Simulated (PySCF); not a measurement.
Gas-phase reaction: 2 SiOF2 + SiCl3 ⇌ 3 SiCl + 4 F + 2 O

Computed with PySCF (xtb for GFN2) and rigid-rotor harmonic-oscillator thermochemistry at 1 bar. † marks an energy on the PBE0/def2-TZVP geometry and frequencies; other levels use their own. MP2 and CCSD(T) freeze the core. 6-31G* has spherical d functions here. Open shells (unrestricted): SiCl3 (multiplicity 2), SiCl (multiplicity 2, electronic degeneracy 4), F (multiplicity 2, electronic degeneracy 6), O (multiplicity 3, electronic degeneracy 9); the rest are closed-shell singlets. GFN2 has no spin-polarisation term. Spin-orbit splitting is ignored; it lowers the true energy and changes the entropy of SiCl, F, O. B3LYP is the form with VWN-RPA correlation. SiOF2: computed as isolated molecules; such fragments, hydroxides, amides, oligomers or adducts are transient or little studied in the gas. MP2 isn't extrapolated to the basis-set limit; its ΔH°(298 K) is 3233.0 kJ in def2-SVP and 3535.2 kJ in def2-TZVPP. CCSD(T) isn't extrapolated to the basis-set limit; its ΔH°(298 K) is 2977.1 kJ in def2-SVP and 3263.9 kJ in def2-TZVPP. The harmonic model lacks anharmonicity and excited electronic states, which grow with temperature; levels with a mode under 35 cm⁻¹ are left out.

ΔH° and ΔS° at 298 K: B3LYP/6-31G* 3161 kJ, 806 J/K; B3LYP/def2-TZVP† 3259 kJ, 807 J/K; CCSD(T)/def2-SVP† 2977 kJ, 807 J/K; GFN2-xTB 4127 kJ, 799 J/K; MP2/def2-TZVPP† 3535 kJ, 807 J/K.

Question: With the heat capacities included, give log10 K (1 bar) at 500, 800, 1000, 1200, 1600 K from B3LYP/6-31G*, B3LYP/def2-TZVP†, CCSD(T)/def2-SVP†, GFN2-xTB, MP2/def2-TZVPP†.

Answer: 
| T (K) | B3LYP/6-31G* | B3LYP/def2-TZVP† | CCSD(T)/def2-SVP† | GFN2-xTB | MP2/def2-TZVPP† |
|---|---|---|---|---|---|
| 500 | -288.0 | -298.1 | -268.7 | -389.2 | -327.0 |
| 800 | -163.8 | -170.1 | -151.7 | -227.3 | -188.2 |
| 1000 | -122.5 | -127.5 | -112.8 | -173.3 | -141.9 |
| 1200 | -94.9 | -99.0 | -86.8 | -137.3 | -111.1 |
| 1600 | -60.4 | -63.5 | -54.3 | -92.3 | -72.5 |
